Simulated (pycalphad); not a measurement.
CALPHAD calculation (pycalphad, COST 507 light-alloy database (1999)), 1 atm. The data set is of 1999 and partly superseded. Amounts are mole fractions of atoms.

**Question.** Give the equilibrium state of Cr-0.5526Zn (wt.%) at 700 K.

**Answer.** 
```
T = 700.00 K, P = 101325 Pa, N = 1 mol of atoms
G = -21455 J/mol, H = 10461 J/mol, S = 45.59 J/(mol K)  (SER reference)
chemical potentials (J/mol): Cr -21394, Zn -35072
phase             fraction      x(Cr)      x(Zn)
BCC_A2              0.9953     1.0000    4.8e-05
CRZN13              0.0047     0.0714     0.9286
```

**Question.** Give the equilibrium state of Cr-0.5526Zn (wt.%) at 1075 K.

**Answer.** 
```
T = 1075.00 K, P = 101325 Pa, N = 1 mol of atoms
G = -41098 J/mol, H = 21852 J/mol, S = 58.56 J/(mol K)  (SER reference)
chemical potentials (J/mol): Cr -40989, Zn -65624
phase             fraction      x(Cr)      x(Zn)
BCC_A2              0.9955     1.0000   3.99e-05
LIQUID              0.0045     0.0323     0.9677
```

Database names, with the compositions (at.%) that they take in these runs: CRZN13: Zn 93 Cr 7. BCC_A2 is bcc.
